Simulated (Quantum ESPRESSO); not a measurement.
A self-consistent single point of BP (R3m, 2 atoms in the cell) with Quantum ESPRESSO.

Method: PBE, SSSP 1.1.2 efficiency (PBE) pseudopotentials (plane waves; Quantum ESPRESSO).

The change in words: lattice scaled by 0.98; K_POINTS: automatic 9 9 9 0 0 0 → automatic 11 11 11 0 0 0. Reference geometry:
```
CELL_PARAMETERS angstrom
      0.00000     2.28135     2.28135
      2.28135     0.00000     2.28135
      2.28135     2.28135     0.00000
ATOMIC_POSITIONS crystal
  B  0.00633 0.00633 0.00633
  P  0.25000 0.25000 0.25000
```

Reference input (self-consistent single point, DFT, PBE, plane waves, SSSP 1.1.2 efficiency (PBE) pseudopotentials): ecutwfc = 40 Ry; ecutrho = 320 Ry; occupations = smearing; smearing = fermi-dirac; degauss = 0.0036749 Ry; potentials = {B: b_pbe_v1.4.uspp.F.UPF, P: P.pbe-n-rrkjus_psl.1.0.0.UPF}; K_POINTS = automatic 9 9 9 0 0 0; conv_thr = 1e-10 Ry; mixing_beta = 0.5. This run's input differs from it in these lines:

```diff
@@ -26,10 +26,10 @@
 ATOMIC_POSITIONS angstrom
-B     0.0288682029    0.0288682029    0.0288682029
-P     1.1406750000    1.1406750000    1.1406750000
+B     0.0282908388    0.0282908388    0.0282908388
+P     1.1178615000    1.1178615000    1.1178615000
 K_POINTS automatic
-9 9 9  0 0 0
+11 11 11  0 0 0
 CELL_PARAMETERS angstrom
-   0.0000000000     2.2813500000     2.2813500000
-   2.2813500000     0.0000000000     2.2813500000
-   2.2813500000     2.2813500000     0.0000000000
+   0.0000000000     2.2357230000     2.2357230000
+   2.2357230000     0.0000000000     2.2357230000
+   2.2357230000     2.2357230000     0.0000000000
```

Output (repeated stretches shortened):

```
     Self-consistent Calculation

     iteration #  1     ecut=    40.00 Ry     beta= 0.50

     total energy              =     -20.47086482 Ry
     estimated scf accuracy    <       0.17564030 Ry

     iteration #  2     ecut=    40.00 Ry     beta= 0.50

     total energy              =     -20.49535147 Ry
     estimated scf accuracy    <       0.01120503 Ry

     iteration #  3     ecut=    40.00 Ry     beta= 0.50

     total energy              =     -20.49566640 Ry
     estimated scf accuracy    <       0.00195645 Ry

   [... 5 blocks of this kind left out ...]

     iteration #  9     ecut=    40.00 Ry     beta= 0.50

     total energy              =     -20.49582936 Ry
     estimated scf accuracy    <          2.9E-10 Ry

     iteration # 10     ecut=    40.00 Ry     beta= 0.50
     End of self-consistent calculation

     Number of k-points >= 100: set verbosity='high' to print the bands.

     the Fermi energy is    10.5087 ev

!    total energy              =     -20.49582936 Ry
     estimated scf accuracy    <          9.3E-12 Ry
     smearing contrib. (-TS)   =      -0.00000004 Ry
     internal energy E=F+TS    =     -20.49582933 Ry

     convergence has been achieved in  10 iterations

     Forces acting on atoms (cartesian axes, Ry/au):

     atom    1 type  1   force =    -0.02503041   -0.02503041   -0.02503041
     atom    2 type  2   force =     0.02503041    0.02503041    0.02503041

     Total force =     0.061312     Total SCF correction =     0.000000

          total   stress  (Ry/bohr**3)                   (kbar)     P=       94.16
   0.00064012   0.00014310   0.00014310           94.16       21.05       21.05
   0.00014310   0.00064012   0.00014310           21.05       94.16       21.05
   0.00014310   0.00014310   0.00064012           21.05       21.05       94.16

   JOB DONE.
```

The run converged in 10 iterations. Against the reference run the free energy goes up by 16.5 meV/atom, the pressure goes from -1.24 to 9.42 GPa, the largest force goes from 1.006 to 1.115 eV/Å and the gap on the mesh goes from 1.042 to 0.953 eV.

The starting cell has typed, rounded lattice constants, without a prior relaxation at this level. Its lattice was rescaled by up to half a per cent. One atom was moved a little off its site on purpose. For this run, on top of that: lattice scaled by 0.98. With a pressure of about 9 GPa the cell is away from its equilibrium volume at this level. Forces in this geometry exceed 1 eV/Å.
